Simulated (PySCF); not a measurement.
Gas-phase reaction: InCl3.NH3 + InH3 → 2 InH2Cl + Cl + NH2

Energies from PySCF, thermal terms from the rigid-rotor harmonic-oscillator model, ideal gas at 1 bar. † marks an energy on the PBE0/def2-TZVP geometry and frequencies. CCSD(T) freezes the core. Open shells (unrestricted): Cl (multiplicity 2, electronic degeneracy 6), NH2 (multiplicity 2); the rest are closed-shell singlets. Spin-orbit splitting is ignored; it lowers the true energy and changes the entropy of Cl. B3LYP is the form with VWN-RPA correlation. In: scalar-relativistic def2 core potential, no spin-orbit coupling. Adducts (InCl3.NH3) have no counterpoise correction, and HF, PBE, BLYP, B3LYP and PBE0 lack dispersion. InCl3.NH3, InH3, InH2Cl: computed as isolated molecules; such fragments, hydroxides, amides, oligomers or adducts are transient or little studied in the gas. CCSD(T) isn't extrapolated to the basis-set limit. The harmonic model lacks anharmonicity and excited electronic states, which grow with temperature; levels with a mode under 35 cm⁻¹ are left out. Soft modes under 120 cm⁻¹ make the harmonic entropy rough for InCl3.NH3.

ΔH° and ΔS° at 298 K: B3LYP/def2-TZVP† 579 kJ, 278 J/K; CCSD(T)/def2-SVP† 615 kJ, 278 J/K; HF/def2-TZVP† 464 kJ, 278 J/K.

### Question
With the heat capacities included, give log10 K (1 bar) at 600, 1200, 1400, 1600, 2500 K from B3LYP/def2-TZVP†, CCSD(T)/def2-SVP†, HF/def2-TZVP†.

### Answer
| T (K) | B3LYP/def2-TZVP† | CCSD(T)/def2-SVP† | HF/def2-TZVP† |
|---|---|---|---|
| 600 | -35.9 | -39.0 | -25.9 |
| 1200 | -10.9 | -12.4 | -5.9 |
| 1400 | -7.3 | -8.6 | -3.0 |
| 1600 | -4.7 | -5.8 | -0.9 |
| 2500 | 1.9 | 1.2 | 4.3 |
